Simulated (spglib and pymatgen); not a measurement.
Space group P-62m (No. 189); a = 7.575 Å, b = 7.575 Å, c = 4.094 Å, α = 90.00°, β = 90.00°, γ = 120.00°

| atom | site | symmetry | x | y | z |
|---|---|---|---|---|---|
| Y | 3f | m2m | 0.0000 | 0.5881 | 0.0000 |
| Mg | 3g | m2m | 0.7546 | 0.7546 | 0.5000 |
| Au | 2d | -6.. | 0.3333 | 0.6667 | 0.5000 |
| Au | 1a | -62m | 0.0000 | 0.0000 | 0.0000 |

The cell is strained by +3 % along [001]; perpendicular directions and fractional coordinates are kept.

Problem. Give the symmetry of the changed crystal and its independent sites.

Solution. Hexagonal, point group -6m2 (order 12, from 12), Pearson symbol hP9. (No energy is implied.) Sites in one of the equivalent settings:

Space group P-62m (No. 189); a = 7.5755 Å, b = 7.5755 Å, c = 4.2170 Å, α = 90.00°, β = 90.00°, γ = 120.00°

```tsv
atom	site	symmetry	x	y	z
Y	3f	m2m	0.0000	0.5881	0.0000
Mg	3g	m2m	0.7546	0.7546	0.5000
Au	2d	-6..	0.3333	0.6667	0.5000
Au	1a	-62m	0.0000	0.0000	0.0000
```

Coordinates from mp-1205750 of the Materials Project (computed, not measured). Worked out with spglib and pymatgen to 0.01 Å.
